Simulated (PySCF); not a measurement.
Gas-phase reaction: 2 AlH₃ + C₄H₈ (cis-2-butene) = 2 AlH(CH₃)₂

Method: PySCF energies plus ideal-gas RRHO corrections (1 bar). † marks an energy on the PBE0/def2-TZVP geometry and frequencies; other levels use their own. MP2 freezes the core. All species are closed-shell singlets. AlH₃, AlH(CH₃)₂: computed as isolated molecules; such fragments, hydroxides, amides, oligomers or adducts are transient or little studied in the gas. MP2 isn't extrapolated to the basis-set limit.

MP2/def2-TZVPP† gives ΔH°(298 K) = -256 kJ.

**Question.** What do BLYP/def2-TZVP†, ωB97M-V/def2-TZVP†, PBE0/def2-TZVP give?

**Answer.** BLYP/def2-TZVP†: -221 kJ; ωB97M-V/def2-TZVP†: -251 kJ; PBE0/def2-TZVP: -255 kJ. For scale, ΔH°(298 K) is -256 kJ at this level, -251 kJ at ωB97M-V/def2-TZVP†, and runs from -273 to -185 kJ over the 18 levels computed.
